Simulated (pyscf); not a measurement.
# Four-centre exchange: H₃C–Si(CH₃)(CH₃)–CH₃ + hydrogen chloride (HCl) -> H₃C–Si(CH₃)(CH₃)–Cl + methane (CH₄)

Gas phase, singlet surface, charge 0. Bonds broken: Si1–C2, Cl18–H19. Bonds formed: Si1–Cl18, C2–H19. Optimised with ωB97X-D3(BJ)/def2-SVP in PySCF.

Transition state (Å):

```xyz
19

Si    -0.1963    -0.2580     0.3832
C      0.7996     1.4925     1.3102
C     -1.8684     0.5500     0.7433
C     -0.0250    -0.2750    -1.4723
C     -0.1124    -1.7742     1.4634
H      0.2596     1.3708     2.2567
H      1.8011     1.8900     1.5453
H      0.3074     2.2053     0.6379
H     -2.0122     1.5096     0.2221
H     -2.6392    -0.1460     0.3663
H     -2.0607     0.6993     1.8175
H      0.5625    -1.1444    -1.7943
H      0.5234     0.6205    -1.8028
H     -1.0210    -0.2717    -1.9451
H      0.4522    -2.5691     0.9591
H     -1.1283    -2.1141     1.7239
H      0.4310    -1.5401     2.3914
Cl     2.5144    -0.7521     0.2145
H      1.4160     0.5486     0.8421
```

One imaginary mode, 413i cm⁻¹; descent along it reached the two sides named.

| bond | change | reactant side (Å) | saddle | product side |
|---|---|---|---|---|
| Si1–C2 | breaks | 1.891 | 2.217 | 4.7 |
| Cl18–H19 | breaks | 1.284 | 1.814 | 2.9 |
| Si1–Cl18 | forms | 4.2 | 2.8 | 2.095 |
| C2–H19 | forms | 3.0 | 1.221 | 1.099 |

Electronic energies relative to the separated reactants (eV):

```csv
level,barrier,reaction energy,reverse barrier
ωB97X-D3(BJ)/def2-TZVP,1.50,-1.33,2.83
PBE/def2-TZVP,1.38,-1.27,2.65
r²SCAN/def2-TZVP,1.39,-1.32,2.71
B3LYP-D3(BJ)/def2-TZVP,1.48,-1.31,2.79
PBE0-D3(BJ)/def2-TZVP,1.39,-1.28,2.66
M06-2X/def2-TZVP,1.47,-1.32,2.79
ωB97M-D3(BJ)/def2-TZVP,1.50,-1.27,2.77
HF/def2-TZVP,2.29,-1.38,3.68
```

With ωB97M-D3(BJ)/def2-TZVP energies and thermal terms (ideal gas, 1 atm, RRHO with modes under 100 cm⁻¹ raised to 100, one conformer, R ln 2 for chiral ones without a mode under 150 cm⁻¹), in eV:

```
T (K)   ΔH‡   ΔG‡     ΔH     ΔG
-----  ----  ----  -----  -----
298    1.52  1.92  -1.20  -1.21
600    1.51  2.32  -1.23  -1.22
900    1.52  2.72  -1.25  -1.21
1200   1.53  3.12  -1.28  -1.20
```

This is the saddle that the search found; another between the same sides may lie lower.
